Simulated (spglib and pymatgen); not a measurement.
An unreduced description of a crystal follows.

```cif
data_I10PtY6
_chemical_formula_sum 'I10 Pt1 Y6'
_space_group_name_H-M_alt 'P 1'
_space_group_IT_number 1
_cell_length_a 11.61736
_cell_length_b 9.70137
_cell_length_c 15.61057
_cell_angle_alpha 36.285
_cell_angle_beta 43.333
_cell_angle_gamma 41.085
loop_
_space_group_symop_operation_xyz
  'x, y, z'
loop_
_atom_site_label
_atom_site_type_symbol
_atom_site_fract_x
_atom_site_fract_y
_atom_site_fract_z
_atom_site_occupancy
I1 I 0.77531 0.71387 0.72107 1
I2 I 0.30231 0.29807 0.54187 1
I3 I 0.39571 0.38057 0.17527 1
I4 I 0.25771 0.17527 0.89257 1
I5 I 0.49231 0.46007 0.81657 1
I6 I 0.81991 0.83667 0.37037 1
I7 I 0.58531 0.55187 0.44637 1
I8 I 0.95261 0.90197 0.00437 1
I9 I 0.68191 0.63137 0.08767 1
I10 I 0.12501 0.10997 0.25857 1
Pt1 Pt 0.03881 0.00597 0.63147 1
Y1 Y 0.00931 0.41087 0.34287 1
Y2 Y 0.92351 0.32407 0.67217 1
Y3 Y 0.15411 0.68787 0.59077 1
Y4 Y 0.68781 0.06247 0.75827 1
Y5 Y 0.06831 0.60107 0.92007 1
Y6 Y 0.38981 0.94947 0.50467 1
```

Q: Reduce this cell to its standard setting and name the space group.

A: Triclinic, point group -1, Pearson symbol aP17; the primitive cell holds 17 atoms. Sites, in one of the equivalent choices of origin:

Space group P-1 (No. 2); a = 7.693 Å, b = 9.678 Å, c = 9.701 Å, α = 107.33°, β = 97.06°, γ = 104.79°

```tsv
atom	site	symmetry	x	y	z
Y	2i	1	0.1153	0.0407	0.7565
Y	2i	1	0.3510	0.1268	0.1677
Y	2i	1	0.9705	0.2886	0.0868
Pt	1a	-1	0.0000	0.0000	0.0000
I	2i	1	0.3569	0.4562	0.2753
I	2i	1	0.0862	0.3729	0.8173
I	2i	1	0.4535	0.8149	0.0927
I	2i	1	0.2635	0.0896	0.4660
I	2i	1	0.7811	0.2611	0.3507
```

Coordinates from mp-1189258 of the Materials Project (computed, not measured). By spglib and pymatgen, symprec 0.01 Å.
